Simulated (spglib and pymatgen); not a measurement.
Space group P6/mmm (No. 191); a = b = 8.6882 Å, c = 8.1002 Å, α = β = 90.00°, γ = 120.00°

```csv
atom,site,symmetry,x,y,z
Li,1b,6/mmm,0.0000,0.0000,0.5000
Li,2c,-6m2,0.3333,0.6667,0.0000
Fe,12o,.m.,0.1668,0.3336,0.2470
Fe,6i,2mm,0.5000,0.5000,0.2557
Ge,4h,3m.,0.3333,0.6667,0.3420
Ge,6k,m2m,0.3242,0.3242,0.5000
Ge,6j,m2m,0.0000,0.3423,0.0000
Ge,2e,6mm,0.0000,0.0000,0.1565
```

Generate every atomic position in the conventional cell.

39 atoms, in fractional coordinates:

```csv
atom,x,y,z
Li,0.0000,0.0000,0.5000
Li,0.3333,0.6667,0.0000
Li,0.6667,0.3333,0.0000
Fe,0.1668,0.3336,0.2470
Fe,0.1668,0.3336,0.7530
Fe,0.1668,0.8332,0.2470
Fe,0.1668,0.8332,0.7530
Fe,0.3336,0.1668,0.2470
Fe,0.3336,0.1668,0.7530
Fe,0.6664,0.8332,0.2470
Fe,0.6664,0.8332,0.7530
Fe,0.8332,0.1668,0.2470
Fe,0.8332,0.1668,0.7530
Fe,0.8332,0.6664,0.2470
Fe,0.8332,0.6664,0.7530
Fe,0.0000,0.5000,0.2557
Fe,0.0000,0.5000,0.7443
Fe,0.5000,0.0000,0.2557
Fe,0.5000,0.0000,0.7443
Fe,0.5000,0.5000,0.2557
Fe,0.5000,0.5000,0.7443
Ge,0.3333,0.6667,0.3420
Ge,0.3333,0.6667,0.6580
Ge,0.6667,0.3333,0.3420
Ge,0.6667,0.3333,0.6580
Ge,0.0000,0.3242,0.5000
Ge,0.0000,0.6758,0.5000
Ge,0.3242,0.0000,0.5000
Ge,0.3242,0.3242,0.5000
Ge,0.6758,0.0000,0.5000
Ge,0.6758,0.6758,0.5000
Ge,0.0000,0.3423,0.0000
Ge,0.0000,0.6577,0.0000
Ge,0.3423,0.0000,0.0000
Ge,0.3423,0.3423,0.0000
Ge,0.6577,0.0000,0.0000
Ge,0.6577,0.6577,0.0000
Ge,0.0000,0.0000,0.1565
Ge,0.0000,0.0000,0.8435
```

Structure: Materials Project mp-652399, relaxed with DFT. Worked out with spglib and pymatgen to 0.01 Å.
